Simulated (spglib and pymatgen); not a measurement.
Dy2Pb2O7: one structure

Space group Fd-3m, origin choice 1 (No. 227); a = 10.6588 Å, b = 10.6588 Å, c = 10.6588 Å, α = 90.00°, β = 90.00°, γ = 90.00°

```
atom  site  symmetry       x       y       z
----  ----  --------  ------  ------  ------
Dy     16d      .-3m  0.6250  0.6250  0.6250
Pb     16c      .-3m  0.1250  0.1250  0.1250
O      48f      2.mm  0.0000  0.0000  0.2235
O       8b      -43m  0.5000  0.5000  0.5000
```

**Question.** Which reflections appear in the electron diffraction pattern down [010]?

**Answer.** one of each Friedel pair, out to 0.53 1/Å (kinematic intensities, thin crystal, no double diffraction; above 0.5 % of the strongest):

```tsv
hkl	g (1/Å)	d (Å)	I (%)
400	0.375	2.665	44
004	0.375	2.665	44
404	0.531	1.884	100
4 0 -4	0.531	1.884	100
```

Coordinates from mp-769222 of the Materials Project (computed, not measured). By spglib and pymatgen, symprec 0.01 Å.
